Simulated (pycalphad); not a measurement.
All values are pycalphad results on the COST 507 light-alloy database (1999) (1 atm), not direct measurements. The database dates from 1999; later assessments differ in places, in temperatures and in the compounds included. Diffusion is slow at the low end, where real alloys seldom reach equilibrium.

Molar enthalpy of Zn-1.04Cu (wt.%) in equilibrium (SER reference):

| T (K) | H (kJ/mol) | phases |
|---|---|---|
| 850 | 22.70 | liquid |
| 810 | 21.45 | liquid |
| 770 | 20.20 | liquid |
| 730 | 18.94 | liquid |
| 710 | 18.32 | liquid |
| 690 | 10.56 | hcp (Zn) |
| 670 | 9.97 | hcp (Zn) |
| 650 | 9.39 | hcp (Zn) |
| 610 | 8.23 | hcp (Zn) |
| 570 | 7.10 | hcp (Zn) |
| 530 | 5.96 | hcp (Zn) + hcp |
| 490 | 4.83 | hcp (Zn) + hcp |
| 450 | 3.73 | hcp (Zn) + hcp |
| 410 | 2.64 | hcp (Zn) + hcp |
| 370 | 1.57 | hcp (Zn) + hcp |
| 330 | 0.53 | hcp (Zn) + hcp |

Cooling from 710 K to 690 K, across the freezing range, releases 7.8 kJ/mol, or 119 J/g. The slope is 31 J/(mol K) in the liquid and 30 J/(mol K) just below the solidus, where it includes any heat of precipitation. Liquidus 694 K, solidus 694 K. Changes were sought between steps of 20 K, so a narrower field can be missed.

In Cu-Zn the hcp model also describes the ε phase near CuZn₄.
